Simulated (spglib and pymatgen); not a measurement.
**Ti₃Rh₅ in Pbam**

Space group Pbam (No. 55); a = 5.378 Å, b = 10.429 Å, c = 4.111 Å, α = 90.00°, β = 90.00°, γ = 90.00°

```json
[
 {"atom": "Ti", "site": "2a", "symmetry": "..2/m", "x": "0.0000", "y": "0.0000", "z": "0.0000"},
 {"atom": "Ti", "site": "4h", "symmetry": "..m", "x": "0.3393", "y": "0.1438", "z": "0.5000"},
 {"atom": "Rh", "site": "2c", "symmetry": "..2/m", "x": "0.0000", "y": "0.5000", "z": "0.0000"},
 {"atom": "Rh", "site": "4g", "symmetry": "..m", "x": "0.1051", "y": "0.2353", "z": "0.0000"},
 {"atom": "Rh", "site": "4h", "symmetry": "..m", "x": "0.3125", "y": "0.3931", "z": "0.5000"}
]
```

**Question.** How many optical modes are there at Γ, of which symmetry, and which show in IR and Raman spectra?

**Answer.** Point group mmm, 16 atoms in the primitive cell, 48 modes. Γ = 6Ag + 6B1g + 3B2g + 3B3g + 5Au + 5B1u + 10B2u + 10B3u. Acoustic: B1u + B2u + B3u. IR active: 4B1u + 9B2u + 9B3u. Raman active: 6Ag + 6B1g + 3B2g + 3B3g. Silent: 5Au. (Labels as in phonopy's character tables, standard setting.)

Structure: Materials Project mp-17413, relaxed with DFT. Analysis: spglib and pymatgen, 0.01 Å.
